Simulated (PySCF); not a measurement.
BClH4O2SSi. Atoms are numbered in the order given.

```xyz
10

Si     1.2751    -0.6854     0.3712
Cl     1.8478     0.1415    -1.4472
S     -0.2589     0.4699     1.3370
B     -1.6702     0.1696     0.1798
O     -2.8542     0.8190     0.3402
O     -1.5081    -0.7120    -0.8377
H      0.8538    -2.0849     0.1361
H      2.4371    -0.6160     1.2916
H     -2.8741     1.4464     1.0723
H     -2.2880    -0.7778    -1.4053
```
Charge 0, spin multiplicity 1.

Geometry optimised at B3LYP-D3(BJ)/def2-SVP. This is a generated structure with no PubChem entry under its InChIKey; it may be hypothetical. One conformer was computed; it need not be the lowest.

Computed with PBE/pcSseg-1 (PySCF).

GIAO shieldings, no solvent; atoms listed in one row are averaged. δ = σ(ref) − σ: ²⁹Si against TMS (σ = 335.4 ppm); ³⁵Cl against HCl (σ = 936.5 ppm); ³³S against H2S (σ = 706.5 ppm); ¹¹B against BF3 (σ = 83.9 ppm); ¹⁷O against H2O (σ = 334.3 ppm); ¹H against TMS (σ = 31.49 ppm), references at their B3LYP-D3(BJ)/def2-TZVP geometries, non-relativistic (without spin–orbit terms, shifts of atoms bonded to Cl or Br come out too high).

Computed chemical shifts:
| nucleus | atoms | count | δ (ppm) |
|---|---|---|---|
| ²⁹Si | Si1 | 1 | 4.1 |
| ³⁵Cl | Cl2 | 1 | 44.2 |
| ³³S | S3 | 1 | 76.3 |
| ¹¹B | B4 | 1 | 16.5 |
| ¹⁷O | O5 | 1 | 145.1 |
| ¹⁷O | O6 | 1 | 130.1 |
| ¹H | H7 | 1 | 6.32 |
| ¹H | H8 | 1 | 5.88 |
| ¹H | H9, H10 | 2 | 4.45 |
